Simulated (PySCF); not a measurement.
Gas-phase reaction: GeO2 + F2O ⇌ GeF2 + O3

Method: PySCF energies plus ideal-gas RRHO corrections (1 bar). † marks an energy on the PBE0/def2-TZVP geometry and frequencies. All species are closed-shell singlets. Ge: all electrons, no relativistic terms. GeO2: computed as isolated molecules; such fragments, hydroxides, amides, oligomers or adducts are transient or little studied in the gas. Strong static correlation: O3.

PBE/def2-TZVP† gives ΔH°(298 K) = -311 kJ.

Question: What do LDA/def2-TZVP†, PBE0/def2-SVP†, M06-2X/def2-TZVP† give?

Answer: LDA/def2-TZVP†: -323 kJ; PBE0/def2-SVP†: -334 kJ; M06-2X/def2-TZVP†: -304 kJ. For scale, ΔH°(298 K) is -311 kJ at this level, -314 kJ at ωB97M-V/def2-TZVP†, and runs from -340 to -251 kJ over the 20 levels computed.
